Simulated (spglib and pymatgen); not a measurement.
An unreduced description of a crystal follows.

```
CELL_PARAMETERS angstrom
     -2.80261    -0.50720     5.85362
      3.56165    -6.60816     1.13268
      0.21811     9.41588     3.36252
ATOMIC_POSITIONS crystal
  Gd 0.03080 0.69066 0.36442
  Gd 0.99574 0.44066 0.86442
  Gd 0.96068 0.19066 0.36442
  Gd 0.99574 0.94066 0.86442
  Gd 0.49574 0.65560 0.82936
  Gd 0.49574 0.22572 0.89948
  Nb 0.49574 0.94066 0.36442
  Nb 0.49574 0.44066 0.36442
  O  0.17461 0.04568 0.43771
  O  0.81687 0.83564 0.29113
  O  0.81687 0.39910 0.29113
  O  0.17461 0.48222 0.43771
  O  0.85970 0.55462 0.72838
  O  0.56213 0.25705 0.43081
  O  0.42935 0.62427 0.29803
  O  0.13178 0.32670 0.00046
  O  0.86641 0.06133 0.73509
  O  0.12507 0.81999 0.99375
  O  0.56903 0.08780 0.04329
  O  0.42245 0.79352 0.68555
  O  0.42245 0.23006 0.68555
  O  0.56903 0.65126 0.04329
```

**Question.** Find the space group, the conventional cell and the occupied Wyckoff positions.

**Answer.** Orthorhombic, point group mmm, Pearson symbol oS44; the primitive cell holds 22 atoms. Sites, in one of the equivalent choices of origin:

Space group Cmcm (No. 63); a = 7.4941 Å, b = 10.6464 Å, c = 7.5918 Å, α = 90.00°, β = 90.00°, γ = 90.00°

```
atom  site  symmetry       x       y       z
----  ----  --------  ------  ------  ------
Gd      4b     2/m..  0.0000  0.5000  0.0000
Gd      8g       ..m  0.2675  0.2675  0.2500
Nb      4a     2/m..  0.0000  0.0000  0.0000
O      16h         1  0.1972  0.1239  0.0317
O       4c       m2m  0.0000  0.3707  0.2500
O       4c       m2m  0.0000  0.6360  0.2500
O       4c       m2m  0.0000  0.0664  0.7500
```

Coordinates from mp-1191890 of the Materials Project (computed, not measured). (spglib and pymatgen; tolerance 0.01 Å.)
